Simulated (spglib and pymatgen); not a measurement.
```cif
data_Ca6O18Si6
_chemical_formula_sum 'Ca6 Si6 O18'
_space_group_name_H-M_alt 'P-1'
_space_group_IT_number 2
_space_group_name_Hall '-P 1'
_cell_length_a 7.08438
_cell_length_b 7.32527
_cell_length_c 7.93316
_cell_angle_alpha 103.398
_cell_angle_beta 95.281
_cell_angle_gamma 90.049
loop_
_space_group_symop_operation_xyz
  'x, y, z'
  '-x, -y, -z'
loop_
_atom_site_label
_atom_site_type_symbol
_atom_site_symmetry_multiplicity
_atom_site_Wyckoff_symbol
_atom_site_fract_x
_atom_site_fract_y
_atom_site_fract_z
_atom_site_occupancy
Ca1 Ca 2 i 0.47081 0.24932 0.49476 1
Ca2 Ca 2 i 0.23635 0.07010 0.79557 1
Ca3 Ca 2 i 0.76065 0.42336 0.20004 1
Si1 Si 2 i 0.05697 0.72341 0.39696 1
Si2 Si 2 i 0.26951 0.95395 0.18493 1
Si3 Si 2 i 0.26908 0.38778 0.18470 1
O1 O 2 i 0.09297 0.51255 0.27231 1
O2 O 2 i 0.09395 0.87095 0.27102 1
O3 O 2 i 0.22707 0.17916 0.21953 1
O4 O 2 i 0.16955 0.27357 0.59732 1
O5 O 2 i 0.73621 0.13292 0.01959 1
O6 O 2 i 0.73471 0.62703 0.01863 1
O7 O 2 i 0.46393 0.46369 0.30333 1
O8 O 2 i 0.53495 0.06324 0.69834 1
O9 O 2 i 0.79945 0.23163 0.42895 1
```

**Question.** Decompose the zone-centre vibrations into irreducible representations and say which are IR or Raman active.

**Answer.** Point group -1, 30 atoms in the primitive cell, 90 modes. Γ = 45Ag + 45Au. Acoustic: 3Au. IR active: 42Au. Raman active: 45Ag. Silent: none. (Labels as in phonopy's character tables, standard setting.)

Structure: Materials Project mp-4429, relaxed with DFT. Worked out with spglib and pymatgen to 0.01 Å.
